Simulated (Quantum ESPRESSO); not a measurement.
Input and output of a self-consistent single point for ZnTe (F-43m, 2 atoms in the cell) (Quantum ESPRESSO).

Method: PBE, spin-orbit coupling, PseudoDojo fully relativistic norm-conserving (PBE) pseudopotentials (plane waves; Quantum ESPRESSO).

```
ZnTe
1.0
    0.00000     3.03575     3.03575
    3.03575     0.00000     3.03575
    3.03575     3.03575     0.00000
Zn Te
1 1
Cartesian
  3.03575   3.03575   3.03575
  1.51788   1.51788   1.51788
```

Reference input (self-consistent single point, DFT, PBE, plane waves, PseudoDojo standard norm-conserving (PBE) pseudopotentials): ecutwfc = 85 Ry; occupations = fixed; potentials = {Zn: Zn.upf, Te: Te.upf}; K_POINTS = automatic 6 6 6 0 0 0; nbnd = 26; conv_thr = 1e-11 Ry; mixing_beta = 0.4. This run's input differs from it in these lines:

```diff
@@ -14,3 +14,5 @@
    occupations = 'fixed'
-   nbnd = 26
+   nbnd = 52
+   noncolin = .true.
+   lspinorb = .true.
 /
```

Its files differ too (potentials: PseudoDojo fully relativistic norm-conserving (PBE)).

Output, abridged:

```
     Self-consistent Calculation

     iteration #  1     ecut=    85.00 Ry     beta= 0.40

     Threshold (ethr) on eigenvalues was too large:
     Diagonalizing with lowered threshold

     total energy              =    -627.55414402 Ry
     estimated scf accuracy    <       0.04614076 Ry

     iteration #  2     ecut=    85.00 Ry     beta= 0.40

     total energy              =    -627.56227264 Ry
     estimated scf accuracy    <       0.00492571 Ry

     iteration #  3     ecut=    85.00 Ry     beta= 0.40

     total energy              =    -627.56231218 Ry
     estimated scf accuracy    <       0.00141240 Ry

   [... 7 blocks of this kind left out ...]

     iteration # 11     ecut=    85.00 Ry     beta= 0.40

     total energy              =    -627.56240845 Ry
     estimated scf accuracy    <          2.8E-11 Ry

     iteration # 12     ecut=    85.00 Ry     beta= 0.40
     End of self-consistent calculation

     highest occupied, lowest unoccupied level (ev):     8.7296    9.7649

!    total energy              =    -627.56240845 Ry
     estimated scf accuracy    <          5.3E-12 Ry

     convergence has been achieved in  12 iterations

     Forces acting on atoms (cartesian axes, Ry/au):

     atom    1 type  1   force =     0.00000000    0.00000000    0.00000000
     atom    2 type  2   force =     0.00000000    0.00000000    0.00000000

     Total force =     0.000000     Total SCF correction =     0.000000

          total   stress  (Ry/bohr**3)                   (kbar)     P=       26.81
   0.00018222   0.00000000  -0.00000000           26.81        0.00       -0.00
   0.00000000   0.00018222  -0.00000000            0.00       26.81       -0.00
  -0.00000000  -0.00000000   0.00018222           -0.00       -0.00       26.81

   JOB DONE.
```

The run converged in 12 iterations. Against the reference run the pressure goes from 2.57 to 2.68 GPa and the gap on the mesh goes from 1.315 to 1.035 eV.

The starting cell comes from a database of computed structures (which also holds hypothetical and non-ambient phases and stackings), without a prior relaxation at this level. Its lattice was rescaled by a random factor within 2.5 % of one.

Cost on one core of a shared machine: roughly 2 min.
